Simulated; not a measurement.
# Si (diamond structure), cut as (110) film, 12 layers, monofluoride, F-ended, Si24F4: energy against strain

These are PBE (plane waves to 420 eV, PAW) values and carry that method's errors.

Model cells with vacuum, atoms relaxed in the symmetry of the start, in-plane lattice strained and held; no spin polarisation, no spin-orbit coupling. Energies count from the lowest member. All 7 runs at hand. Cells whose bonds changed on relaxing are not counted.

```csv
strain ε (%),energy (meV/atom),fit,residual
-4.0,39.1,38.9,0.2
-1.0,3.2,3.7,-0.5
0.0,0.0,0.2,-0.2
1.0,1.0,0.7,0.3
2.0,5.9,5.4,0.5
4.0,26.7,27.0,-0.3
```

Least squares on these 6 rows with a + b·ε + c·ε² gives a = 0.1687, b = -1.493, c = 2.049; the standard error (residuals over rows less coefficients) is 0.50 meV/atom. The parabola has its minimum at ε = 0.4 %.

Q: One run of the series is withheld: strain ε (%) -2.0. What does the fit predict for it, and what does the run give?

A: The fit gives 11.4 meV/atom; the run gives 10.6 meV/atom. The fit is high by 0.8 meV/atom, within twice its standard error.
